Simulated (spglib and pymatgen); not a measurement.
CsBi: a form to analyse

This cell was written in a non-standard basis with a shifted origin.

```cif
data_Bi16Cs16
_chemical_formula_sum 'Bi16 Cs16'
_space_group_name_H-M_alt 'P 1'
_space_group_IT_number 1
_cell_length_a 17.40520
_cell_length_b 14.66135
_cell_length_c 16.59076
_cell_angle_alpha 27.907
_cell_angle_beta 121.445
_cell_angle_gamma 110.735
loop_
_space_group_symop_operation_xyz
  'x, y, z'
loop_
_atom_site_label
_atom_site_type_symbol
_atom_site_fract_x
_atom_site_fract_y
_atom_site_fract_z
_atom_site_occupancy
Bi1 Bi 0.71209 0.03248 0.34633 1
Bi2 Bi 0.01569 0.96488 0.32873 1
Bi3 Bi 0.21449 0.69988 0.29973 1
Bi4 Bi 0.71209 0.90268 0.97613 1
Bi5 Bi 0.68589 0.93188 0.58773 1
Bi6 Bi 0.54429 0.32748 0.94613 1
Bi7 Bi 0.04849 0.36078 0.09853 1
Bi8 Bi 0.51809 0.76208 0.65233 1
Bi9 Bi 0.51809 0.63228 0.28213 1
Bi10 Bi 0.54429 0.73288 0.04073 1
Bi11 Bi 0.18169 0.60218 0.73173 1
Bi12 Bi 0.18169 0.30398 0.52993 1
Bi13 Bi 0.68589 0.33728 0.68233 1
Bi14 Bi 0.21449 0.47208 0.02753 1
Bi15 Bi 0.01569 0.19268 0.60093 1
Bi16 Bi 0.04849 0.06258 0.89673 1
Cs1 Cs 0.77349 0.28188 0.54993 1
Cs2 Cs 0.77349 0.43648 0.89533 1
Cs3 Cs 0.23859 0.71738 0.06583 1
Cs4 Cs 0.96449 0.66498 0.02973 1
Cs5 Cs 0.45669 0.22828 0.73313 1
Cs6 Cs 0.26569 0.99978 0.59873 1
Cs7 Cs 0.23859 0.97358 0.30963 1
Cs8 Cs 0.72009 0.49908 0.11753 1
Cs9 Cs 0.51009 0.16568 0.51093 1
Cs10 Cs 0.96449 0.39718 0.79753 1
Cs11 Cs 0.99159 0.69118 0.31883 1
Cs12 Cs 0.51009 0.76908 0.40753 1
Cs13 Cs 0.99159 0.94738 0.56263 1
Cs14 Cs 0.26569 0.26758 0.83093 1
Cs15 Cs 0.72009 0.89568 0.22093 1
Cs16 Cs 0.45669 0.38288 0.07853 1
```

Determine the space group and list the independent atoms.

Monoclinic, point group 2/m, Pearson symbol mP32; the primitive cell holds 32 atoms. Sites, in one of the equivalent choices of origin:

Space group P2₁/c (No. 14); a = 15.577 Å, b = 7.765 Å, c = 14.661 Å, α = γ = 90.00°, β = 113.30°

```csv
atom,site,symmetry,x,y,z
Cs,4e,1,0.1235,0.1281,0.1366
Cs,4e,1,0.3950,0.3017,0.0300
Cs,4e,1,0.6584,0.0773,0.1852
Cs,4e,1,0.8494,0.3661,0.0481
Bi,4e,1,0.0666,0.6491,0.1873
Bi,4e,1,0.0994,0.3861,0.3530
Bi,4e,1,0.4030,0.0649,0.2678
Bi,4e,1,0.5708,0.2973,0.3730
```

The structure is the DFT-relaxed one (GGA, GGA+U or r2SCAN) of Materials Project entry mp-1205121. Worked out with spglib and pymatgen to 0.01 Å.
